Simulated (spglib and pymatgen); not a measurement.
```
Y3Mn2Sb3O14
1.0
    3.73733     2.15775     5.83203
   -3.73733     2.15775     5.83203
    0.00000    -4.31549     5.83203
Y Mn Sb O
3 2 3 14
Direct
  0.00000   0.50000   0.00000
  0.00000   0.00000   0.50000
  0.50000   0.00000   0.00000
  0.00000   0.00000   0.00000
  0.50000   0.50000   0.50000
  0.50000   0.00000   0.50000
  0.50000   0.50000   0.00000
  0.00000   0.50000   0.50000
  0.88086   0.88086   0.88086
  0.11914   0.11914   0.11914
  0.82221   0.41658   0.82221
  0.17779   0.58342   0.17779
  0.82221   0.82221   0.41658
  0.17779   0.17779   0.58342
  0.41658   0.82221   0.82221
  0.58342   0.17779   0.17779
  0.40300   0.85867   0.40300
  0.59700   0.14133   0.59700
  0.40300   0.40300   0.85867
  0.59700   0.59700   0.14133
  0.85867   0.40300   0.40300
  0.14133   0.59700   0.59700
```

Question: Compute the reciprocal basis b1, b2, b3 (a_i·b_j = 2π δ_ij).

Answer: rows in 1/Å:
```
 0.8406   0.4853   0.3591
-0.8406   0.4853   0.3591
 0.0000  -0.9706   0.3591
```

Zone volume 0.8790 Å⁻³.

Question: Reduce the Γ-centred 7×7×7 Monkhorst–Pack mesh by symmetry and time reversal: how many points are left?

Answer: 44 of 343.

Coordinates from mp-1216224 of the Materials Project (computed, not measured). Worked out with spglib and pymatgen to 0.01 Å.
